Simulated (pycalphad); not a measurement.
All values are pycalphad results on the COST 507 light-alloy database (1999) (1 atm), not direct measurements. The data set is of 1999 and partly superseded. Diffusion is slow at the low end, where real alloys seldom reach equilibrium.

Molar enthalpy of Ti-40.2Mn (at.%) in equilibrium (SER reference):

```
T (°C)  H (kJ/mol)            phases
------  ----------  ----------------
1877         76.85            liquid
1777         72.15            liquid
1677         67.46            liquid
1577         62.77            liquid
1477         58.12            liquid
1377         53.57            liquid
1277         49.13            liquid
1227         46.97            liquid
1177         35.04   bcc + BETA_TIMN
1127         33.09   BETA_TIMN + bcc
1077         31.16   BETA_TIMN + bcc
977          27.41   BETA_TIMN + bcc
877          23.43  ALPHA_TIMN + bcc
777          19.86  ALPHA_TIMN + bcc
677          16.41  ALPHA_TIMN + bcc
577          13.07  ALPHA_TIMN + bcc
477           8.56  ALPHA_TIMN + hcp
377           5.41  ALPHA_TIMN + hcp
277           2.38  ALPHA_TIMN + hcp
```

Cooling from 1227 °C to 1177 °C, across the freezing range, releases 11.9 kJ/mol, or 235 J/g. The slope is 43 J/(mol K) in the liquid and 39 J/(mol K) just below the solidus, where it includes any heat of precipitation. Liquidus 1202 °C, solidus 1182 °C. Changes were sought between steps of 50 K, so a narrower field can be missed.

Database names, with the compositions (at.%) that they take in these runs: BETA_TIMN: Mn 52 Ti 48; ALPHA_TIMN: Ti 50 Mn 50.
